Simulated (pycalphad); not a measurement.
CALPHAD calculation (pycalphad, COST 507 light-alloy database (1999)), 1 atm. No gas phase is included, though pure Mg would boil below 1450 K. These are 1990s assessments: newer ones move some temperatures and phases. Phase fractions are per mole of atoms. Kinetics are ignored, which matters at the lower temperatures.

Task: Give the equilibrium state of Mn-0.19Mg (at.%) at 1450 K.

Result: 
```
T = 1450.00 K, P = 101325 Pa, N = 1 mol of atoms
G = -83641 J/mol, H = 46976 J/mol, S = 90.08 J/(mol K)  (SER reference)
chemical potentials (J/mol): Mn -83638, Mg -85445
phase             fraction      x(Mn)      x(Mg)
BCC_A2              0.9992     0.9981     0.0019
LIQUID              0.0008     0.9407     0.0593
```

Task: Give the equilibrium state of Mn-0.19Mg (at.%) at 490 K.

Result: 
```
T = 490.00 K, P = 101325 Pa, N = 1 mol of atoms
G = -17210 J/mol, H = 5428 J/mol, S = 46.20 J/(mol K)  (SER reference)
chemical potentials (J/mol): Mn -17210, Mg -17331
phase             fraction      x(Mn)      x(Mg)
CBCC_A12            0.9981     1.0000    1.6e-08
HCP_A3              0.0019   0.000131     0.9999
```

BCC_A2 is bcc; HCP_A3 is hcp; CBCC_A12 is α-Mn.
